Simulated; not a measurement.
A self-consistent single point of CaB₆ (P4mm, 7 atoms in the cell) with the unnamed code.

Level of theory: PBE (plane waves, PAW; the unnamed code).

```
CaB6
1.0
    4.17075     0.00000     0.00000
    0.00000     4.17075     0.00000
    0.00000     0.00000     4.17075
Ca B
1 6
Direct
  0.00000   0.00000   0.01199
  0.79800   0.50000   0.50000
  0.50000   0.20200   0.50000
  0.50000   0.79800   0.50000
  0.20200   0.50000   0.50000
  0.50000   0.50000   0.79800
  0.50000   0.50000   0.20200
```

Reference input (self-consistent single point, DFT, PBE, plane waves, default PAW files): basis.ecutwfc = 420 eV; kpoints.mp_grid.grid = 6 6 6; hamiltonian.xc = pbe; hamiltonian.pseudopotentials = {kind: paw} (the program's default PAW files); scf.occupations.method = fermi_dirac; scf.occupations.width = 0.05 eV. This run's input differs from it in these lines:

Input for the unnamed code:
```diff
@@ -15,3 +15,3 @@
 basis:
-  ecutwfc: 420.0
+  ecutwfc: 460.0
 kpoints:
```

Log, with long lists cut:

```
SCF iter   1: F=—  HF=-2755.207831 eV  |F-HF|=—  |Δ(HF+E_count)|=         —  Δρ=1.35e-3  dr2=5.71e-4  ethr=1.77e-3  ⟨swp⟩=7.7  Hψ=5354  notcnv=0  defer=6
all-band conjugate gradients solve this SCF's bands
preconditioner: auto → Kerker (q_TF=auto, 2.328 Å⁻¹)
SCF iter   2: F=—  HF=-2755.208988 eV  |F-HF|=—  |Δ(HF+E_count)|=   1.16e-3  Δρ=7.76e-4  dr2=2.08e-4  ethr=2.04e-6  ⟨swp⟩=2.3  Hψ=1714  notcnv=0  defer=15
SCF iter   3: F=—  HF=-2755.209301 eV  |F-HF|=—  |Δ(HF+E_count)|=   3.12e-4  Δρ=1.20e-4  dr2=2.14e-5  ethr=7.45e-7  ⟨swp⟩=3.0  Hψ=1447  notcnv=0  defer=15
SCF iter   4: F=—  HF=-2755.209309 eV  |F-HF|=—  |Δ(HF+E_count)|=   8.33e-6  Δρ=5.52e-5  dr2=4.02e-6  ethr=7.64e-8  ⟨swp⟩=2.2  Hψ=1084  notcnv=0  defer=15
SCF iter   5: F=—  HF=-2755.209311 eV  |F-HF|=—  |Δ(HF+E_count)|=   1.45e-6  Δρ=1.09e-5  dr2=1.48e-7  ethr=1.44e-8  ⟨swp⟩=2.1  Hψ=1115  notcnv=0  defer=15
SCF iter   6: F=-2755.209311 eV  HF=-2755.209311 eV  |F-HF|=5.73e-11  |Δ(HF+E_count)|=   2.69e-8  Δρ=2.81e-6  dr2=5.77e-9  ethr=3.57e-10  ⟨swp⟩=8.3  Hψ=4184  notcnv=0
SCF 1 converged in 6 iterations: F = -2755.209311 eV  dr2 = 5.77e-9
Free energy (F): -2755.209311 eV
Internal energy: -2755.206539 eV  (E = F + TS)
E sigma→0 (E₀):  -2755.207925 eV
Entropy (-TS):   -0.002771 eV (-0.396 meV/atom)
Fermi energy:    8.201749 eV
--- Forces (eV/Å), atoms counted from 1 ---
  atom   1  Ca     0.00000000     0.00000000    -0.05884680
  atom   2  B     -0.01091114     0.00000000     0.01906350
  atom   3  B      0.00000000     0.01091114     0.01906350
  atom   4  B      0.00000000    -0.01091114     0.01906350
  atom   5  B      0.01091114     0.00000000     0.01906350
  atom   6  B      0.00000000     0.00000000    -0.01506545
  atom   7  B     -0.00000000     0.00000000    -0.00233557
--- Stress (GPa, compression-positive) ---
       -2.470932       0.000000       0.000000
        0.000000      -2.470932       0.000000
        0.000000       0.000000      -2.443901
  P = ⅓ Tr σ = -2.4619 GPa (-24.619 kbar)
  The stress holds the Pulay correction. Without it, at fixed plane waves, as pw.x and ABINIT print it: P = -2.5149 GPa
```

The run converged in 6 iterations. Against the reference run the free energy goes down by 1.2 meV/atom, the pressure moves little (-2.44 to -2.46 GPa) and the largest force stays at 0.059 eV/Å.

The starting cell has typed, rounded lattice constants, without a prior relaxation at this level. Its lattice was rescaled by up to half a per cent. One atom was moved a little off its site on purpose. The unnamed code's pressure includes its estimate of the finite-basis (Pulay) stress.
